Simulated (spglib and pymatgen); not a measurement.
# TmZnSn$_{2}$ in P4/nmm

Space group P4/nmm, origin choice 1 (No. 129); a = b = 4.341 Å, c = 9.792 Å, α = β = γ = 90.00°

```tsv
atom	site	symmetry	x	y	z
Tm	2c	4mm	0.5000	0.0000	0.2495
Zn	2b	-4m2	0.5000	0.5000	0.5000
Sn	2a	-4m2	0.0000	0.0000	0.0000
Sn	2c	4mm	0.0000	0.5000	0.3110
```

Task: What layers does a cut along (100) meet, and what is the surface unit cell?

Result: Surface mesh 4.341 Å × 9.792 Å, angle 90.0°, area 42.50 Å². The stacking repeats (up to a lateral shift) every 4.341 Å. Layers (atoms within 0.1 Å grouped), per mesh:

```json
[
 {"layer": "1", "height (Å)": "0.00", "atoms": "Sn2 Tm Zn", "gap to next (Å)": "2.17"},
 {"layer": "2", "height (Å)": "2.17", "atoms": "Sn2 Tm Zn", "gap to next (Å)": "2.17"}
]
```

Coordinates from mp-1080619 of the Materials Project (computed, not measured). Analysis: spglib and pymatgen, 0.01 Å.
